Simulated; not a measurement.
**Short convergence ladders for AuAl2 (I4mm, 3 atoms in the cell)**

```yaml
crystal:
  lattice:
    - [0.00000, 3.01500, 3.01500]
    - [3.01500, 0.00000, 3.01500]
    - [3.01500, 3.01500, 0.00000]
  atoms:
    - { symbol: Al, position: [0.25000, 0.25000, 0.25000] }
    - { symbol: Al, position: [0.75000, 0.75000, 0.75000] }
    - { symbol: Au, position: [0.00829, 0.00829, 0.99171] }
```

Base method: PBE (plane waves, PAW).

Base settings: basis.ecutwfc = 420 eV; kpoints.mp_grid.grid = 10 10 10; hamiltonian.xc = pbe; hamiltonian.pseudopotentials = {kind: paw} (the program's default PAW files); scf.occupations.method = fermi_dirac; scf.occupations.width = 0.1 eV.

The count of work is k-points × plane waves × bands × iterations; it is no time. 

**The cutoff for other potential files**

Level: DFT, PBE, plane waves, harder PAW files (source: dft).

In this ladder: hamiltonian.pseudopotentials = {kind: paw, source: dft}.

The second cell is the first with its lattice scaled by 0.98.

The mesh stays at the base's, so the ladder's end is converged at best in this setting alone.

The first pressure column holds the program's estimate of the finite-basis (Pulay) stress, which hides part of the cutoff error; the other is without it.

Only quantities that move along the ladder and can be compared are tabulated.

```tsv
basis.ecutwfc	free energy less the last step's (meV/atom)	energy of the compressed cell less the first (meV/atom)	pressure (GPa)	pressure without the Pulay estimate (GPa)	count of work / last
405 eV	2633.11	20.08	1.20	-124.43	0.10
495 eV	405.27	34.35	1.68	-23.58	0.14
630 eV	16.03	37.18	1.81	0.20	0.21
765 eV	0.44	37.29	1.83	1.81	0.28
900 eV	0.29	37.29	1.83	1.83	0.36
1080 eV	0.16	37.29	1.83	1.83	0.47
1350 eV	0.08	37.28	1.83	1.83	0.65
1800 eV	0.00	37.27	1.83	1.83	1.0
```

Coarsest basis.ecutwfc that holds the pressure within 0.5 GPa of the last step, with all finer ones: 495 eV, at 0.14 of the last step's count of work; the step before is off by 0.63 GPa.

Coarsest basis.ecutwfc that holds the pressure without the Pulay estimate within 0.5 GPa of the last step, with all finer ones: 765 eV, at 0.28 of the last step's count of work; the step before is off by 1.6 GPa.

Coarsest basis.ecutwfc that holds the free energy within 5 meV/atom of the last step, with all finer ones: 765 eV, at 0.28 of the last step's count of work; the step before is off by 16 meV/atom.

The energy difference between the two cells stays within 1 meV/atom of the last step's from 630 eV on, the total only from 765 eV on: much of the error is common to both cells and cancels.

At the lowest cutoff the pressure without the Pulay estimate lies 126 GPa under the last step's, the usual sign of Pulay stress in an incomplete plane-wave basis.

**The cutoff for other potential files**

Level: DFT, PBE, plane waves, norm-conserving files (source: dft).

In this ladder: hamiltonian.pseudopotentials = {kind: nc, source: dft}.

The second cell is the first with its lattice scaled by 0.98.

The mesh stays at the base's, so the ladder's end is converged at best in this setting alone.

The first pressure column holds the program's estimate of the finite-basis (Pulay) stress, which hides part of the cutoff error; the other is without it.

Only quantities that move along the ladder and can be compared are tabulated.

| basis.ecutwfc | free energy less the last step's (meV/atom) | energy of the compressed cell less the first (meV/atom) | pressure (GPa) | pressure without the Pulay estimate (GPa) | largest difference of a force vector from the last step's (eV/Å) | count of work / last |
|---|---|---|---|---|---|---|
| 465 eV | 1981.99 | 39.95 | 2.57 | -51.71 | 0.020 | 0.11 |
| 570 eV | 662.80 | 42.65 | 2.34 | -21.88 | 0.006 | 0.14 |
| 725 eV | 97.62 | 38.55 | 2.00 | -3.85 | 0.001 | 0.21 |
| 880 eV | 7.40 | 37.91 | 1.92 | 1.20 | 0.000 | 0.28 |
| 1035 eV | 1.02 | 37.83 | 1.91 | 1.90 | 0.000 | 0.35 |
| 1240 eV | 0.57 | 37.82 | 1.91 | 1.89 | 0.000 | 0.47 |
| 1550 eV | 0.22 | 37.80 | 1.91 | 1.91 | 0.000 | 0.65 |
| 2070 eV | 0.00 | 37.79 | 1.91 | 1.90 | 0.000 | 1.0 |

Coarsest basis.ecutwfc that holds the energy of the compressed cell less the first within 1 meV/atom of the last step, with all finer ones: 725 eV, at 0.21 of the last step's count of work; the step before is off by 4.9 meV/atom.

Coarsest basis.ecutwfc that holds the pressure without the Pulay estimate within 0.2 GPa of the last step, with all finer ones: 1035 eV, at 0.35 of the last step's count of work; the step before is off by 0.70 GPa.

Coarsest basis.ecutwfc that holds the free energy within 5 meV/atom of the last step, with all finer ones: 1035 eV, at 0.35 of the last step's count of work; the step before is off by 7.4 meV/atom.

The energy difference between the two cells stays within 1 meV/atom of the last step's from 725 eV on, the total only from 1240 eV on: much of the error is common to both cells and cancels.

At the lowest cutoff the pressure without the Pulay estimate lies 53.6 GPa under the last step's, the usual sign of Pulay stress in an incomplete plane-wave basis.

**The relaxed cell against the cutoff**

On AuAl2 (Fm-3m, 3 atoms in the cell): atoms on their sites.

In this ladder: relax = cell and atoms.

The mesh stays at the base's, so the ladder's end is converged at best in this setting alone.

Only quantities that move along the ladder and can be compared are tabulated.

| basis.ecutwfc | relaxed volume (Å³/atom) | relaxation steps |
|---|---|---|
| 210 eV | 18.729 | 18 |
| 250 eV | 18.768 | 14 |
| 295 eV | 18.695 | 9 |
| 355 eV | 18.568 | 6 |
| 420 eV | 18.565 | 4 |
| 505 eV | 18.566 | 4 |
| 630 eV | 18.565 | 4 |
| 840 eV | 18.565 | 4 |

Coarsest basis.ecutwfc that holds the relaxed volume within 0.037 Å³/atom of the last step, with all finer ones: 355 eV; the step before is off by 0.13 Å³/atom.

At the lowest cutoff the cell relaxes to a volume 0.9 % larger than at the highest. The program relaxes on a stress corrected for the finite basis.

On the base run: the starting cell has typed, rounded lattice constants, without a prior relaxation at this level. Its lattice was rescaled by up to half a per cent. One atom was moved a little off its site on purpose.

Keys are those of the program.
